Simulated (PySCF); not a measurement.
Gas-phase reaction: 5 ethylsilane = SiH4 + 4 CH3SiH2 + 2 C3H8

Energies from PySCF, thermal terms from the rigid-rotor harmonic-oscillator model, ideal gas at 1 bar. † marks an energy on the PBE0/def2-TZVP geometry and frequencies; other levels use their own. CCSD(T) freezes the core. 6-31G* has spherical d functions here. Open shells (unrestricted): CH3SiH2 (multiplicity 2); the rest are closed-shell singlets. B3LYP is the form with VWN-RPA correlation. CH3SiH2: computed as isolated molecules; such fragments, hydroxides, amides, oligomers or adducts are transient or little studied in the gas. CCSD(T) isn't extrapolated to the basis-set limit; its ΔH°(298 K) is 537.2 kJ in def2-SVP and 556.2 kJ in def2-TZVPP. The harmonic model lacks anharmonicity and excited electronic states, which grow with temperature; levels with a mode under 35 cm⁻¹ are left out. Internal rotation in ethylsilane, CH3SiH2, C3H8 is treated as a harmonic vibration of one conformer, which makes the entropy rough.

```tsv
level	ΔE electronic, kJ	ΔH°(298 K), kJ	ΔS°(298 K), J/K	ΔG°(800 K), kJ
B3LYP/6-31G*	517	509	324	253
BLYP/def2-TZVP†	495	487	323	232
CCSD(T)/def2-SVP†	545	537	323	282
CCSD(T)/def2-TZVPP†	564	556	323	301
HF/def2-TZVP†	403	396	323	140
M06-2X/def2-TZVP†	546	538	323	283
PBE0/def2-QZVP†	523	516	323	260
r2SCAN/def2-TZVP†	511	503	323	248
```
ΔH° is lowest at HF/def2-TZVP† and highest at CCSD(T)/def2-TZVPP†. No reference value is set beside these.
